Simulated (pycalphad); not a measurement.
CALPHAD calculation (pycalphad, COST 507 light-alloy database (1999)), 1 atm. The data set is of 1999 and partly superseded. Phase fractions are per mole of atoms.

Question: Give the equilibrium state of Al-2.38Cu-1.08Li (at.%) at 600 K.

Answer: FCC_A1, fraction 0.933, with 0.26 Cu, 0.59 Li at.%; ALCULI_TB, fraction 0.067, with 32.0 Cu, 8.0 Li at.%.

Question: Give the equilibrium state of Al-2.38Cu-1.08Li (at.%) at 775 K.

Answer: FCC_A1, fraction 0.993, with 2.2 Cu, 1.1 Li at.%; ALCU_PRIME, fraction 0.007, with 33.3 Cu, no Li at.%.

Database names, with the compositions (at.%) that they take in these runs: ALCU_PRIME: Al 67 Cu 33; ALCULI_TB: Al 60 Cu 32 Li 8. FCC_A1 is fcc. An entry "none" or "no" means that the model of the phase leaves that element out.
